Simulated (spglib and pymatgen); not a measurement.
An unreduced description of a crystal follows.

```cif
data_LiMn3O6
_chemical_formula_sum 'Li1 Mn3 O6'
_space_group_name_H-M_alt 'P 1'
_space_group_IT_number 1
_cell_length_a 7.11731
_cell_length_b 8.67968
_cell_length_c 2.91836
_cell_angle_alpha 99.678
_cell_angle_beta 78.169
_cell_angle_gamma 41.735
loop_
_space_group_symop_operation_xyz
  'x, y, z'
loop_
_atom_site_label
_atom_site_type_symbol
_atom_site_fract_x
_atom_site_fract_y
_atom_site_fract_z
_atom_site_occupancy
Li1 Li 0.51710 0.75266 0.79311 1
Mn1 Mn 0.08910 0.27906 0.77031 1
Mn2 Mn 0.63650 0.35426 0.53421 1
Mn3 Mn 0.86730 0.82126 0.65231 1
O1 O 0.16620 0.66476 0.92461 1
O2 O 0.01190 0.47006 0.40441 1
O3 O 0.09930 0.11766 0.18451 1
O4 O 0.69320 0.17836 0.91791 1
O5 O 0.62280 0.52716 0.12751 1
O6 O 0.56490 0.96366 0.37471 1
```

Find the space group, the conventional cell and the occupied Wyckoff positions.

Monoclinic, point group m, Pearson symbol mS20; the primitive cell holds 10 atoms. Sites, in one of the equivalent choices of origin:

Space group Cm (No. 8); a = 13.9322 Å, b = 2.9184 Å, c = 5.0277 Å, α = 90.00°, β = 90.49°, γ = 90.00°

```
atom  site  symmetry       x       y       z
----  ----  --------  ------  ------  ------
Li      2a         m  0.2935  0.5000  0.9284
Mn      2a         m  0.0029  0.0000  0.9970
Mn      2a         m  0.3427  0.0000  0.4548
Mn      2a         m  0.1540  0.5000  0.5300
O       2a         m  0.0741  0.5000  0.8405
O       2a         m  0.4229  0.0000  0.1394
O       2a         m  0.0944  0.0000  0.3541
O       2a         m  0.3996  0.5000  0.6458
O       2a         m  0.2336  0.0000  0.7029
O       2a         m  0.2671  0.5000  0.2934
```

The structure is the DFT-relaxed one (GGA, GGA+U or r2SCAN) of Materials Project entry mp-1003637. Worked out with spglib and pymatgen to 0.01 Å.
